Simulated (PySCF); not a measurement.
C2H4BF3, SMILES CBC(F)(F)F.

Geometry: PBE-D3(BJ)/def2-SVP. This is a generated structure with no PubChem entry under its InChIKey; it may be hypothetical.

The numbers are results of PySCF 2.14.0 with PBE-D3(BJ)/def2-SVP, not measurements.

No scaling factor is applied to the harmonic values.

```
mode  ν (cm⁻¹)  IR (km/mol)  moving atoms (share of kinetic energy)
----  --------  -----------  --------------------------------------
1           31          0.0          F 41 %, H 25 %, C 24 %, B 10 %
2          113          1.8                           H 88 %, F 8 %
3          192          1.5                  F 45 %, C 27 %, H 25 %
4          254          4.0                  F 42 %, H 28 %, B 23 %
5          357          2.5          F 50 %, C 23 %, H 14 %, B 13 %
6          489          0.7                   F 45 %, H 41 %, C 9 %
7          502          4.0                                  F 86 %
8          520          5.1                  H 51 %, F 37 %, C 10 %
9          564         15.2                  F 44 %, B 30 %, H 19 %
10         742          0.4                  F 64 %, H 18 %, C 12 %
11         847         24.2           H 66 %, F 15 %, B 11 %, C 8 %
12         890         50.7                   H 47 %, B 41 %, C 9 %
13        1010         13.6                  H 55 %, B 24 %, C 21 %
14        1058        202.9                          C 70 %, F 27 %
15        1091        195.5          C 37 %, H 26 %, B 21 %, F 17 %
16        1141        164.0                  C 59 %, H 21 %, F 15 %
17        1247         94.9                          H 59 %, C 35 %
18        1323          6.2                  H 54 %, C 30 %, B 13 %
19        1356         23.8                  H 60 %, C 22 %, B 15 %
20        1391          6.1                          H 81 %, C 13 %
21        2581         89.2                           H 91 %, B 9 %
22        2921          6.9                                  H 95 %
23        3035          3.7                                  H 93 %
24        3102          1.9                          H 90 %, C 10 %
```
